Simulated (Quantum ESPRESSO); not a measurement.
Input and output of a self-consistent single point for Na2O (Fm-3m, 3 atoms in the cell) (Quantum ESPRESSO)

Method: PBE, GBRV 1.5 ultrasoft (PBE) pseudopotentials (plane waves; Quantum ESPRESSO).

The input file:

```fortran
&control
 calculation = 'scf',
 outdir = './tmp/',
 pseudo_dir = './',
 tprnfor = .true.,
 tstress = .true.,
/
&system
 ibrav = 0,
 nat = 3,
 ntyp = 2,
 ecutwfc = 40,
 ecutrho = 200,
 occupations = 'fixed',
 nbnd = 20,
/
&electrons
 conv_thr = 1.0e-11,
 mixing_beta = 0.5,
/
ATOMIC_SPECIES
Na    22.9898  na_pbe_v1.5.uspp.F.UPF
O     15.9990  o_pbe_v1.2.uspp.F.UPF
CELL_PARAMETERS angstrom
   0.0000000000     2.7924030000     2.7924030000
   2.7924030000     0.0000000000     2.7924030000
   2.7924030000     2.7924030000     0.0000000000
ATOMIC_POSITIONS angstrom
Na    1.3962015000    1.3962015000    1.3962015000
Na    4.1886045000    4.1886045000    4.1886045000
O     0.0000000000    0.0000000000    0.0000000000
K_POINTS automatic
7 7 7  0 0 0
```

Log, with long lists cut:

```
     Message from routine setup:
     using ibrav=0 with symmetry is DISCOURAGED, use correct ibrav instead
     G-vector sticks info
     --------------------
     sticks:   dense  smooth     PW     G-vecs:    dense   smooth      PW
     Sum         769     613    199                14163     9985    1807

     bravais-lattice index     =            0
     lattice parameter (alat)  =       7.4626  a.u.
     unit-cell volume          =     293.8738 (a.u.)^3
     number of atoms/cell      =            3
     number of atomic types    =            2
     number of electrons       =        24.00
     number of Kohn-Sham states=           20
     kinetic-energy cutoff     =      40.0000  Ry
     charge density cutoff     =     200.0000  Ry
     scf convergence threshold =      1.0E-11
     mixing beta               =       0.5000
     number of iterations used =            8  plain     mixing
     Exchange-correlation= SLA  PW   PBE  PBE
                           (   1   4   3   4   0   0   0)

     crystal axes: (cart. coord. in units of alat)
               a(1) = (   0.000000   0.707107   0.707107 )
               a(2) = (   0.707107   0.000000   0.707107 )
               a(3) = (   0.707107   0.707107   0.000000 )

     reciprocal axes: (cart. coord. in units 2 pi/alat)
               b(1) = ( -0.707107  0.707107  0.707107 )
               b(2) = (  0.707107 -0.707107  0.707107 )
               b(3) = (  0.707107  0.707107 -0.707107 )

     ./na_pbe_v1.5.uspp.F.UPF
     Pseudo is Ultrasoft, Zval =  9.0
     Using radial grid of  819 points,  5 beta functions with:
     Q(r) pseudized with  8 coefficients,  rinner =    1.250   1.250   1.250
                                                       1.250   1.250

     ./o_pbe_v1.2.uspp.F.UPF
     Pseudo is Ultrasoft + core correction, Zval =  6.0
     Using radial grid of  737 points,  5 beta functions with:
     Q(r) pseudized with  8 coefficients,  rinner =    0.900   0.900   0.900
                                                       0.900   0.900

     atomic species   valence    mass     pseudopotential
     Na                9.00    22.98980     Na( 1.00)
     O                 6.00    15.99900     O ( 1.00)

     48 Sym. Ops., with inversion, found

   Cartesian axes

     site n.     atom                  positions (alat units)
         1        Na     tau(   1) = (   0.3535534   0.3535534   0.3535534  )
         2        Na     tau(   2) = (   1.0606602   1.0606602   1.0606602  )
         3        O      tau(   3) = (   0.0000000   0.0000000   0.0000000  )

     number of k points=    20
                       cart. coord. in units 2pi/alat
        k(    1) = (   0.0000000   0.0000000   0.0000000), wk =   0.0058309
        k(    2) = (   0.1010153   0.1010153  -0.1010153), wk =   0.0466472
        k(    3) = (   0.2020305   0.2020305  -0.2020305), wk =   0.0466472
   [... 17 lines left out ...]

     Dense  grid:    14163 G-vectors     FFT dimensions: (  36,  36,  36)

     Smooth grid:     9985 G-vectors     FFT dimensions: (  32,  32,  32)

     Initial potential from superposition of free atoms

     starting charge      23.9874, renormalised to      24.0000

     Self-consistent Calculation

     iteration #  1     ecut=    40.00 Ry     beta= 0.50
     Davidson diagonalization with overlap
     ethr =  1.00E-02,  avg # of iterations =  6.3

     total energy              =    -222.79344784 Ry
     estimated scf accuracy    <       0.84940260 Ry

     iteration #  2     ecut=    40.00 Ry     beta= 0.50
     Davidson diagonalization with overlap
     ethr =  3.54E-03,  avg # of iterations =  2.0

     total energy              =    -222.97776606 Ry
     estimated scf accuracy    <       0.71674930 Ry

     iteration #  3     ecut=    40.00 Ry     beta= 0.50
     Davidson diagonalization with overlap
     ethr =  2.99E-03,  avg # of iterations =  2.0

     total energy              =    -223.10447301 Ry
     estimated scf accuracy    <       0.01914538 Ry

   [... 7 blocks of this kind left out ...]

     iteration # 11     ecut=    40.00 Ry     beta= 0.50
     Davidson diagonalization with overlap
     ethr =  3.19E-12,  avg # of iterations =  2.0

     total energy              =    -223.10863475 Ry
     estimated scf accuracy    <          6.4E-11 Ry

     iteration # 12     ecut=    40.00 Ry     beta= 0.50
     Davidson diagonalization with overlap
     ethr =  2.68E-13,  avg # of iterations =  2.0

     End of self-consistent calculation

          k = 0.0000 0.0000 0.0000 (  1243 PWs)   bands (ev):

   -46.9606 -46.8835 -18.9496 -18.9496 -18.9496 -18.7555 -18.7555 -18.7555
   -11.5098   3.0749   3.0749   3.0749   4.9938  15.7965  15.7965  15.7965
    16.8517  16.8517  16.8517  17.1517

          k = 0.1010 0.1010-0.1010 (  1266 PWs)   bands (ev):

   -46.9566 -46.8871 -18.9452 -18.9410 -18.9410 -18.7752 -18.7660 -18.7660
   -11.4713   2.6182   3.0671   3.0671   5.7091  14.3085  15.2468  15.2468
    16.4624  16.4624  17.1680  18.6153

   [... 18 blocks of this kind left out ...]

     highest occupied, lowest unoccupied level (ev):     3.0792    4.9938

!    total energy              =    -223.10863475 Ry
     estimated scf accuracy    <          1.3E-12 Ry

     The total energy is the sum of the following terms:
     one-electron contribution =    -151.31325271 Ry
     hartree contribution      =      83.53737007 Ry
     xc contribution           =     -36.17537819 Ry
     ewald contribution        =    -119.15737392 Ry

     convergence has been achieved in  12 iterations

     Forces acting on atoms (cartesian axes, Ry/au):

     atom    1 type  1   force =     0.00000000    0.00000000   -0.00000000
   [... zero for the other atoms too ...]

     Total force =     0.000000     Total SCF correction =     0.000000

          total   stress  (Ry/bohr**3)                   (kbar)     P=        5.59
   0.00003797   0.00000000   0.00000000            5.59        0.00        0.00
   0.00000000   0.00003797   0.00000000            0.00        5.59        0.00
   0.00000000   0.00000000   0.00003797            0.00        0.00        5.59

   JOB DONE.
```

The run converged in 12 iterations.

The starting cell comes from a database of computed structures (which also holds hypothetical and non-ambient phases and stackings), without a prior relaxation at this level. Its lattice was rescaled by a random factor within 2.5 % of one.
